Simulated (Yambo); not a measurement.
Yambo run on BeTe (wurtzite, space group P6_3mc, No. 186). The wavefunctions come from this Quantum ESPRESSO step (PBE, PseudoDojo stringent norm-conserving files, scalar-relativistic):

```
&CONTROL
  calculation = 'nscf'
  pseudo_dir = './pseudo'
  outdir = './out'
/
&SYSTEM
  ibrav = 0
  nat = 4
  ntyp = 2
  ecutwfc = 106.6
  ecutrho = 426.4
  occupations = 'fixed'
  force_symmorphic = .true.
  nbnd = 406
/
&ELECTRONS
  conv_thr = 4e-09
  diago_full_acc = .true.
  diago_thr_init = 1e-08
/
ATOMIC_SPECIES
Be 9.0122 Be.upf
Te 127.6000 Te.upf
CELL_PARAMETERS angstrom
  3.950849311190   0.000000000000   0.000000000000
 -1.975424655595   3.421535870015   0.000000000000
  0.000000000000   0.000000000000   6.517671163000
ATOMIC_POSITIONS crystal
Be   0.666666667000   0.333333333000   0.500659841900
Be   0.333333333667   0.666666666333   0.000659841900
Te   0.666666667000   0.333333333000   0.874340158100
Te   0.333333333667   0.666666666333   0.374340158100
K_POINTS automatic
3 3 2 0 0 0
```

Yambo input:

```
rim_cut
gw0
dyson
el_el_corr
HF_and_locXC
ppa
em1d
RandQpts= 1000000
RandGvec= 1 Ry
EXXRLvcs= 106.6 Ry
VXCRLvcs= 426.4 Ry
Chimod= "HARTREE"
% BndsRnXp
 11 | 405 |
%
NGsBlkXp= 15 Ry
% LongDrXp
 1.0 | 1.0 | 1.0 |
%
PPAPntXp= 27.2114 eV
% GbndRnge
 1 | 405 |
%
GTermKind= "BG"
DysSolver= "n"
ExtendOut
% QPkrange
 1 | 1 | 28 | 29 |
 2 | 2 | 28 | 29 |
 5 | 5 | 28 | 29 |
 6 | 6 | 28 | 29 |
%
```

k points by index: 1 = Γ, 2 = A, 5 = K, 6 = H.

Table of the .qp output:

```
#    K-point    Band    Eo [eV]    E [eV]    E-Eo [eV]    Vxc [eV]    Vnlxc [eV]    Sc|Eo [eV]    Sc|E [eV]    dSc/dw|Eo [eV]    Re(Z)    Im(Z)
#
    1    28    0.000000    -0.842473    -0.842473    -13.56913    -15.42138    0.805356    1.009777    -6.602077    0.804748    -0.001282
    1    29    2.799278    3.026007    0.226729    -11.18720    -6.585588    -4.320025    -4.374883    -6.580379    0.805265    -0.001345
    2    28    -0.727965    -1.593886    -0.865921    -13.01658    -15.09732    1.000264    1.214813    -6.741478    0.801444    -0.001321
    2    29    3.263289    3.517117    0.253828    -11.07617    -6.370451    -4.390256    -4.451892    -6.604247    0.804696    -0.001357
    5    28    -2.977938    -3.968872    -0.990934    -11.64718    -14.36298    1.468741    1.724868    -7.032806    0.794626    -0.001008
    5    29    2.266010    2.236137    -0.029872    -8.650672    -4.877463    -3.809690    -3.803081    -6.043074    0.818276    -0.001285
    6    28    -1.759571    -2.650337    -0.890766    -12.52482    -14.76722    1.125749    1.351634    -6.899696    0.797726    -0.001371
    6    29    3.287686    3.455670    0.167985    -10.53390    -6.146545    -4.179605    -4.219371    -6.436948    0.808697    -0.001321
```
(The two width columns are left out.) Convergence of these settings isn't established.

Spin-orbit coupling is not included.

Geometry relaxed with PBEsol.

This is not the ordinary phase of the substance; no match was found in the copy of COD used, and its stability was not checked.
